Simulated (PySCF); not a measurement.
Input file for PySCF: R-BP86/6-31G* on AsH3 (SMILES [AsH3]).

```python
from pyscf import gto, scf, dft, mp
from pyscf.data.elements import chemcore

mol = gto.M(
    atom='''
    As   -0.02392984   -0.11654926    0.02465880
    H    -0.03194475    1.40128088    0.02419695
    H    -0.13699291   -0.20692804   -1.49649197
    H     1.49145075   -0.20073349    0.00587807
    ''',
    basis='6-31g*',
    cart=True,
    charge=0, spin=0, verbose=3, max_memory=1800)
mf = dft.RKS(mol, xc='b88,p86')
mf.conv_tol = 1e-8
mf.max_cycle = 100
mf.kernel()
if not mf.converged:
    mf = mf.newton().run(mf.mo_coeff, mf.mo_occ)
```

Q: What total energy does the run end on?

A: -2237.6507 hartree.
